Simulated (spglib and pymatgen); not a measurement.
Simulated powder pattern, Co Kα, λ = 1.79026 Å (kinematic, ideal powder, no thermal factors, no anomalous dispersion; the 14 strongest lines at most, above 1 %, up to 2θ = 90°):

| 2θ (°) | I/Imax (%) |
|---|---|
| 21.61 | 12 |
| 28.94 | 100 |
| 29.87 | 76 |
| 29.94 | 38 |
| 32.57 | 39 |
| 36.48 | 29 |
| 38.72 | 21 |
| 38.80 | 58 |
| 39.25 | 31 |
| 41.43 | 24 |
| 53.66 | 12 |
| 54.16 | 32 |
| 58.39 | 27 |
| 58.54 | 32 |

**Question.** Pick the candidate that matches the pattern.
A. PrMn7O12, R-3, hexagonal axes (No. 148), a = b = 10.7502 Å, c = 6.5599 Å, α = β = 90.00°, γ = 120.00°
B. PrMn7O12, C2/m (No. 12), a = 10.7010 Å, b = 7.5526 Å, c = 7.5761 Å, α = γ = 90.00°, β = 134.70°
C. PrSbO4, P2₁/c (No. 14), a = 5.3494 Å, b = 5.0617 Å, c = 13.4322 Å, α = γ = 90.00°, β = 108.55°
D. Pr3SbO7, Cmcm (No. 63), a = 11.0294 Å, b = 7.5852 Å, c = 7.7083 Å, α = β = γ = 90.00°

**Answer.** C, PrSbO4, P2₁/c (No. 14), a = 5.3494 Å, b = 5.0617 Å, c = 13.4322 Å, α = γ = 90.00°, β = 108.55°

Other candidates: PrMn7O12, DFT-relaxed, Materials Project mp-1205396; PrMn7O12, DFT-relaxed, Materials Project mp-1188985; Pr3SbO7, DFT-relaxed, Materials Project mp-5448.

Structure: Materials Project mp-1205344, relaxed with DFT. Worked out with spglib and pymatgen to 0.01 Å.
